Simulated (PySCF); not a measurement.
C2H2BFO2. Atoms are numbered in the order given.

```xyz
8

O      1.2125    -1.6956     0.0000
C      0.3886    -0.8281     0.0000
C     -1.1658    -0.8458     0.0000
O     -1.2068     0.6190     0.0000
B      0.1443     0.7826     0.0000
F      0.7964     1.9182     0.0000
H     -1.6360    -1.2601    -0.9059
H     -1.6360    -1.2601     0.9059
```
Charge 0, spin multiplicity 1.

Coordinates come from a B3LYP-D3(BJ)/def2-SVP optimisation. This is a generated structure with no PubChem entry under its InChIKey; it may be hypothetical.

Level of theory: TDA-PBE/def2-SVPD (PySCF 2.14.0).

Vertical excitations. Isolated molecule, no solvent. State labels are in the subgroup Cs.

Estimate the UV-visible absorptions. (The exact figures need the calculation; the answer reports its results.)


```json
[
 {"state": "S1", "symmetry": "A\"", "energy (eV)": "2.94", "λ (nm)": "422", "f": "0.001", "main pairs": "HOMO→LUMO 100 %"},
 {"state": "S2", "symmetry": "A'", "energy (eV)": "5.50", "λ (nm)": "226", "f": "0.003", "main pairs": "HOMO−1→LUMO 96 %"},
 {"state": "S3", "symmetry": "A\"", "energy (eV)": "5.76", "λ (nm)": "215", "f": "0.000", "main pairs": "HOMO−2→LUMO 99 %"},
 {"state": "S4", "symmetry": "A'", "energy (eV)": "5.97", "λ (nm)": "208", "f": "0.017", "main pairs": "HOMO→LUMO+1 99 %"},
 {"state": "S5", "symmetry": "A'", "energy (eV)": "6.43", "λ (nm)": "193", "f": "0.015", "main pairs": "HOMO→LUMO+2 98 %"},
 {"state": "S6", "symmetry": "A\"", "energy (eV)": "6.54", "λ (nm)": "190", "f": "0.021", "main pairs": "HOMO→LUMO+3 98 %"},
 {"state": "S7", "symmetry": "A'", "energy (eV)": "6.68", "λ (nm)": "186", "f": "0.058", "main pairs": "HOMO→LUMO+4 96 %"},
 {"state": "S8", "symmetry": "A\"", "energy (eV)": "7.25", "λ (nm)": "171", "f": "0.001", "main pairs": "HOMO−4→LUMO 93 %"},
 {"state": "S9", "symmetry": "A\"", "energy (eV)": "7.57", "λ (nm)": "164", "f": "0.001", "main pairs": "HOMO−5→LUMO 90 %"},
 {"state": "S10", "symmetry": "A'", "energy (eV)": "7.82", "λ (nm)": "159", "f": "0.006", "main pairs": "HOMO→LUMO+5 92 %"},
 {"state": "T1", "symmetry": "A\"", "energy (eV)": "2.21", "λ (nm)": "561", "f": "0", "main pairs": "HOMO→LUMO 100 %"},
 {"state": "T2", "symmetry": "A'", "energy (eV)": "4.66", "λ (nm)": "266", "f": "0", "main pairs": "HOMO−1→LUMO 99 %"},
 {"state": "T3", "symmetry": "A\"", "energy (eV)": "5.20", "λ (nm)": "238", "f": "0", "main pairs": "HOMO−2→LUMO 100 %"},
 {"state": "T4", "symmetry": "A'", "energy (eV)": "5.64", "λ (nm)": "220", "f": "0", "main pairs": "HOMO−3→LUMO 97 %"}
]
```
Triplets are in the Tamm–Dancoff approximation.
